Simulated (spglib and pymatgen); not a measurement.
## SiNi₆Ge: one structure

A powder of SiNi6Ge is tetragonal.

Simulated powder pattern, Cu Kα, λ = 1.54184 Å (kinematic, ideal powder, no thermal factors, no anomalous dispersion; the 18 strongest lines at most, above 1 %, up to 2θ = 90°):

| 2θ (°) | I/Imax (%) |
|---|---|
| 12.67 | 2.6 |
| 28.52 | 3.1 |
| 38.59 | 2.2 |
| 38.65 | 1.0 |
| 44.87 | 100 |
| 52.27 | 31 |
| 52.36 | 15 |
| 77.06 | 9.1 |
| 77.14 | 18 |

**Question.** What lattice and cell parameters give these lines?

**Answer.** Centring P, a = b = 3.500 Å, c = 6.989 Å, α = β = γ = 90.00°. Lines: 12.67° (001), 28.52° (101), 38.59° (111), 38.65° (003), 44.87° (112), 52.27° (200), 52.36° (004), 77.06° (220), 77.14° (204). The structure behind the pattern has space group P4/mmm (No. 123); the lines alone need not fix it.

The structure is the DFT-relaxed one (GGA, GGA+U or r2SCAN) of Materials Project entry mp-1219193. Analysis: spglib and pymatgen, 0.01 Å.
